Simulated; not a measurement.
Input and output of a self-consistent single point for a (001) slab of Zr (cut from a parent of space group no. 194; 4 atoms in the cell) (unnamed code).

Level of theory: PBE (plane waves, PAW; the unnamed code).

The change in words: vacuum of 5 angstrom (first run: 14 Å). Reference geometry:
```xyz
4
Lattice="3.2462 0.0000 0.0000 -1.6231 2.8112 0.0000 0.0000 0.0000 21.7636" Properties=species:S:1:pos:R:3 pbc="T T T"
Zr     1.6231     0.9371     7.0000
Zr     0.0000     1.8742     9.5878
Zr     1.6231     0.9371    12.1757
Zr     0.0000     1.8742    14.7636
```

Reference input (self-consistent single point, DFT, PBE, plane waves, default PAW files): basis.ecutwfc = 420 eV; kpoints.mp_grid.grid = 11 11 1; hamiltonian.xc = pbe; hamiltonian.pseudopotentials = {kind: paw} (the program's default PAW files); scf.occupations.method = gaussian; scf.occupations.width = 0.1 eV. This run's input differs from it in these lines:

Input for the unnamed code:
```diff
@@ -5,8 +5,8 @@
     - [-1.62307500, 2.81124800, 0.00000000]
-    - [0.00000000, 0.00000000, 21.76361600]
+    - [0.00000000, 0.00000000, 12.76360400]
   atoms:
-    - { symbol: Zr, position_ang: [1.62307662, 0.93708173, 7.00000592] }
-    - { symbol: Zr, position_ang: [-0.00000162, 1.87416627, 9.58780868] }
-    - { symbol: Zr, position_ang: [1.62307662, 0.93708173, 12.17572026] }
-    - { symbol: Zr, position_ang: [-0.00000162, 1.87416627, 14.76361008] }
+    - { symbol: Zr, position_ang: [1.62307662, 0.93708173, 2.49999435] }
+    - { symbol: Zr, position_ang: [-0.00000162, 1.87416627, 5.08780230] }
+    - { symbol: Zr, position_ang: [1.62307662, 0.93708173, 7.67571236] }
+    - { symbol: Zr, position_ang: [-0.00000162, 1.87416627, 10.26360965] }
 basis:
```

Output (repeated stretches shortened):

```
SCF iter   1: F=—  HF=-16733.701203 eV  |F-HF|=—  |Δ(HF+E_count)|=         —  Δρ=8.88e-3  dr2=1.42e0  ethr=1.77e-3  ⟨swp⟩=4.3  Hψ=1800  notcnv=0
all-band conjugate gradients solve this SCF's bands
preconditioner: auto → LDOS
SCF iter   2: F=—  HF=-16733.665337 eV  |F-HF|=—  |Δ(HF+E_count)|=   3.59e-2  Δρ=2.34e-3  dr2=4.51e-2  ethr=1.77e-3  ⟨swp⟩=1.0  Hψ=592  notcnv=0
   [... lines left out ...]
SCF iter   5: F=—  HF=-16733.664484 eV  |F-HF|=—  |Δ(HF+E_count)|=   4.36e-6  Δρ=7.06e-5  dr2=1.24e-5  ethr=2.29e-7  ⟨swp⟩=2.0  Hψ=697  notcnv=0
SCF iter   6: F=—  HF=-16733.664482 eV  |F-HF|=—  |Δ(HF+E_count)|=   2.05e-6  Δρ=2.64e-5  dr2=1.83e-6  ethr=2.59e-8  ⟨swp⟩=2.0  Hψ=659  notcnv=0
SCF iter   7: F=—  HF=-16733.664482 eV  |F-HF|=—  |Δ(HF+E_count)|=   6.16e-8  Δρ=1.01e-5  dr2=2.02e-7  ethr=3.80e-9  ⟨swp⟩=2.0  Hψ=778  notcnv=0
SCF iter   8: F=-16733.664482 eV  HF=-16733.664482 eV  |F-HF|=6.58e-9  |Δ(HF+E_count)|=   1.20e-8  Δρ=3.30e-6  dr2=1.15e-8  ethr=2.08e-10  ⟨swp⟩=5.2  Hψ=1668  notcnv=0
SCF 1 converged in 8 iterations: F = -16733.664482 eV  dr2 = 1.15e-8
Free energy (F): -16733.664482 eV
Internal energy: -16733.629754 eV  (E = F + TS)
E sigma→0 (E₀):  -16733.647118 eV
Entropy (-TS):   -0.034728 eV (-8.682 meV/atom)
Fermi energy:    10.543163 eV
--- Forces (eV/Å), atoms counted from 1 ---
  atom   1  Zr    -0.00000000     0.00000000     0.05385761
  atom   2  Zr    -0.00000000    -0.00000000    -0.32191442
  atom   3  Zr     0.00000000     0.00000000     0.32191442
  atom   4  Zr     0.00000000    -0.00000000    -0.05385761
--- Stress (GPa, compression-positive) ---
       -3.853868       0.000000      -0.000000
        0.000000      -3.853868       0.000000
       -0.000000       0.000000      -4.751714
  P = ⅓ Tr σ = -4.1531 GPa (-41.531 kbar)
  The stress holds the Pulay correction. Without it, at fixed plane waves, as pw.x and ABINIT print it: P = -4.1670 GPa
```

The run converged in 8 iterations. Against the reference run the free energy falls by 64.1 meV/atom and the largest force goes from 0.679 to 0.322 eV/Å.

The starting cell has typed, rounded lattice constants, without a prior relaxation at this level. The slab is cut from that crystal, and its faces are unrelaxed. Its lattice was rescaled by up to half a per cent.
